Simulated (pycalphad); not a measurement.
Computed with pycalphad from the COST 507 light-alloy database (1999), at 1 atm. The database dates from 1999; later assessments differ in places, in temperatures and in the compounds included. Amounts are mole fractions of atoms.

Give the equilibrium state of Zr-34.88V (at.%) at 777 °C.


```
T = 1050.00 K, P = 101325 Pa, N = 1 mol of atoms
G = -54730 J/mol, H = 21901 J/mol, S = 72.98 J/(mol K)  (SER reference)
chemical potentials (J/mol): Zr -57488, V -49581
phase             fraction      x(Zr)       x(V)
HCP_A3              0.5061     0.9614     0.0386
V2ZR                0.4939     0.3333     0.6667
```

Give the equilibrium state of Zr-34.88V (at.%) at 1327 °C.

liquid, fraction 0.806, with 40.0 V at.%; bcc, fraction 0.194, with 13.8 V at.%.

Database names, with the compositions (at.%) that they take in these runs: V2ZR: V 67 Zr 33. HCP_A3 is hcp.
